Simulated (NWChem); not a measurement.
```csv
,SMILES,formula,geometry optimised at
A,F[Si](O)(CF)F,CH3F3OSi,B3LYP/6-31G* (spherical d)
B,OB(/C=C\F)O,C2H4BFO2,B3LYP/6-31G* (spherical d)
C,C[N](C)[AlH2],C2H8AlN,B3LYP/6-31G* (spherical d)
D,O1B(OCC1)F,C2H4BFO2,B3LYP/6-31G* (spherical d)
```

### Question
Rank by dipole moment, lowest first, as NWChem gives it at PBE/def2-TZVP. Flexible species stand in one conformer each, which need not be the lowest.

### Answer
C (1.15 D), A (2.08 D), D (3.18 D), B (3.60 D)
